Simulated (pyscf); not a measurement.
7 gas-phase steps of one pattern: four-centre exchange on the singlet surface, H–H, N–Si/Ge/Sn broken and H–N, H–Si/Ge/Sn formed. Optimised with ωB97X-D3(BJ)/def2-SVP in PySCF. Electronic energies in kcal/mol, from the separated reactants; ΔE‡ at ωB97M-D3(BJ)/def2-TZVP, beside the barrier at B3LYP-D3(BJ)/def2-TZVP on the same structures. Rows were drawn at random from the steps of this pattern with a verified saddle, stable references and no exit in the data more than 5 kcal/mol lower.

```json
[
 {"row": "1", "step": "H₂N–Ge(Cl)(Cl)–Cl (SMILES [NH2][Ge]([Cl])([Cl])[Cl]) + H₂ (SMILES [H][H]) → Cl–GeH(Cl)–Cl (SMILES [Cl][GeH]([Cl])[Cl]) + NH₃ (SMILES N)", "ΔE‡(B3LYP-D3(BJ))": "43.7", "ΔE‡": "44.6"},
 {"row": "2", "step": "H₂N–GeH₂–F (SMILES [NH2][GeH2][F]) + H₂ (SMILES [H][H]) → F–GeH₃ (SMILES [F][GeH3]) + NH₃ (SMILES N)", "ΔE‡(B3LYP-D3(BJ))": "39.5", "ΔE‡": "39.9"},
 {"row": "3", "step": "H₂B–NH–SiH₃ (SMILES BN[SiH3]) + H₂ (SMILES [H][H]) -> H₂B–NH₂ (SMILES BN) + SiH₄ (SMILES [SiH4])", "ΔE‡(B3LYP-D3(BJ))": "61.1", "ΔE‡": "60.7"},
 {"row": "4", "step": "H₂N–SiH₃ (SMILES N[SiH3]) + H₂ (SMILES [H][H]) → SiH₄ (SMILES [SiH4]) + NH₃ (SMILES N)", "ΔE‡(B3LYP-D3(BJ))": "47.1", "ΔE‡": "46.8"},
 {"row": "5", "step": "F–SiH₂–NH–SiH₃ (SMILES F[SiH2]N[SiH3]) + H₂ (SMILES [H][H]) -> H₂N–SiH₂–F (SMILES N[SiH2]F) + SiH₄ (SMILES [SiH4])", "ΔE‡(B3LYP-D3(BJ))": "54.2", "ΔE‡": "54.1"},
 {"row": "6", "step": "H₂N–SiH(Cl)–Cl (SMILES N[SiH](Cl)Cl) + H₂ (SMILES [H][H]) -> Cl–SiH₂–Cl (SMILES Cl[SiH2]Cl) + NH₃ (SMILES N)", "ΔE‡(B3LYP-D3(BJ))": "47.7", "ΔE‡": "?"},
 {"row": "7", "step": "H₂N–SiH(NH₂)–Cl (SMILES N[SiH](N)Cl) + H₂ (SMILES [H][H]) → H₂N–SiH₂–Cl (SMILES N[SiH2]Cl) + NH₃ (SMILES N)", "ΔE‡(B3LYP-D3(BJ))": "46.7", "ΔE‡": "46.3"}
]
```

### Question
From a straight line through the complete rows, estimate the missing barrier and say how far the line can be trusted.

### Answer
Over the 6 complete rows the means are +48.7 (ΔE‡(B3LYP-D3(BJ))) and 48.7 (ΔE‡); least squares gives b = 0.96 and a = 2.0 kcal/mol, with residuals of 0.4 kcal/mol (root mean square; largest 0.6, row 1). For row 6: 2.0 + 0.96 × (+47.7) = 47.8 kcal/mol. The computed barrier is 47.3 kcal/mol, 0.5 under the line. The line follows these rows closely. Each barrier is that of the saddle found. Elements up to Kr have no core potential and no relativistic terms here.
